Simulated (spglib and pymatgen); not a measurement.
# Sr2Bi2Se3O2 structure problem

An unreduced description of a crystal follows.

```
CELL_PARAMETERS angstrom
     -0.10360    -9.95121   -10.36887
      2.91841     9.49231    -3.60821
      0.85803    -9.49241     1.92044
ATOMIC_POSITIONS crystal
  Bi 0.08301 0.14644 0.20996
  Bi 0.20171 0.52774 0.86550
  Bi 0.58301 0.15050 0.21402
  Bi 0.70171 0.53180 0.86956
  O  0.20509 0.52272 0.07700
  O  0.07963 0.14818 0.99518
  O  0.70509 0.53006 0.08434
  O  0.57963 0.15552 0.00252
  Se 0.89236 0.83912 0.03976
  Se 0.52192 0.20916 0.69293
  Se 0.02192 0.20996 0.69373
  Se 0.26280 0.46908 0.38659
  Se 0.39236 0.83912 0.03976
  Se 0.76280 0.46828 0.38579
  Sr 0.28512 0.93796 0.53473
  Sr 0.99960 0.72348 0.52799
  Sr 0.78512 0.95476 0.55153
  Sr 0.49960 0.74028 0.54479
```

Q: Reduce this cell to its standard setting and name the space group.

A: Monoclinic, point group 2/m, Pearson symbol mP18; the primitive cell holds 18 atoms. Sites, in one of the equivalent choices of origin:

Space group P2₁/c (No. 14); a = 9.7227 Å, b = 4.1364 Å, c = 13.7638 Å, α = γ = 90.00°, β = 123.81°

| atom | site | symmetry | x | y | z |
|---|---|---|---|---|---|
| Sr | 4e | 1 | 0.1039 | 0.5084 | 0.3928 |
| Bi | 4e | 1 | 0.3629 | 0.0020 | 0.3094 |
| Se | 2b | -1 | 0.5000 | 0.5000 | 0.5000 |
| Se | 4e | 1 | 0.2169 | 0.4996 | 0.1296 |
| O | 4e | 1 | 0.1464 | 0.0037 | 0.3127 |

Coordinates from mp-1105110 of the Materials Project (computed, not measured). Analysis: spglib and pymatgen, 0.01 Å.
